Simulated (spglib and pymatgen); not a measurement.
```yaml
crystal:
  lattice:
    - [7.16604, 0.00000, 0.00000]
    - [-3.58302, 6.20597, 0.00000]
    - [0.00000, 0.00000, 4.10989]
  atoms:
    - { symbol: Ce, position: [0.42474, 0.42474, 0.50000] }
    - { symbol: Ce, position: [0.00000, 0.57526, 0.50000] }
    - { symbol: Ce, position: [0.57526, 0.00000, 0.50000] }
    - { symbol: Al, position: [0.77357, 0.77357, 0.00000] }
    - { symbol: Al, position: [0.00000, 0.22643, 0.00000] }
    - { symbol: Al, position: [0.22643, 0.00000, 0.00000] }
    - { symbol: Cu, position: [0.66667, 0.33333, 0.00000] }
    - { symbol: Cu, position: [0.33333, 0.66667, 0.00000] }
    - { symbol: Cu, position: [0.00000, 0.00000, 0.50000] }
```

Problem. Compute the reciprocal basis b1, b2, b3 (a_i·b_j = 2π δ_ij).

Solution. rows in 1/Å:
```
0.8768  0.5062  0.0000
0.0000  1.0124  0.0000
0.0000  0.0000  1.5288
```

Zone volume 1.357 Å⁻³.

Problem. How many irreducible k-points remain of a Γ-centred 4×4×6 mesh, with time reversal?

Solution. 16 of 96.

Coordinates from mp-1079868 of the Materials Project (computed, not measured). (spglib and pymatgen; tolerance 0.01 Å.)
